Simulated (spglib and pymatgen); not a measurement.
## MgAsPt5 structure problem

A powder of MgAsPt₅ is tetragonal.

Simulated powder pattern, Cu Kα, λ = 1.54184 Å (kinematic, ideal powder, no thermal factors, no anomalous dispersion; the 18 strongest lines at most, above 1 %, up to 2θ = 90°):

| 2θ (°) | I/Imax (%) |
|---|---|
| 22.51 | 13 |
| 24.99 | 16 |
| 32.05 | 21 |
| 33.88 | 9.7 |
| 34.49 | 12 |
| 37.87 | 9.0 |
| 41.06 | 100 |
| 45.95 | 40 |
| 51.27 | 9.7 |
| 53.01 | 8.6 |
| 61.01 | 9.2 |
| 67.01 | 13 |
| 71.28 | 15 |
| 74.77 | 9.9 |
| 79.63 | 4.4 |
| 81.69 | 28 |
| 89.08 | 8.7 |
| 89.70 | 4.7 |

Q: What lattice and cell parameters give these lines?

A: Centring P, a = 3.950 Å, b = 3.950 Å, c = 7.127 Å, α = 90.00°, β = 90.00°, γ = 90.00°. Lines: 22.51° (100), 24.99° (002), 32.05° (110), 33.88° (102), 34.49° (111), 37.87° (003), 41.06° (112), 45.95° (200), 51.27° (004), 53.01° (202), 61.01° (203), 67.01° (220), 71.28° (204), 74.77° (115), 79.63° (223), 81.69° (312), 89.08° (224), 89.70° (116). The structure behind the pattern has space group P4/mmm (No. 123); the lines alone need not fix it.

The structure is the DFT-relaxed one (GGA, GGA+U or r2SCAN) of Materials Project entry mp-865146. By spglib and pymatgen, symprec 0.01 Å.
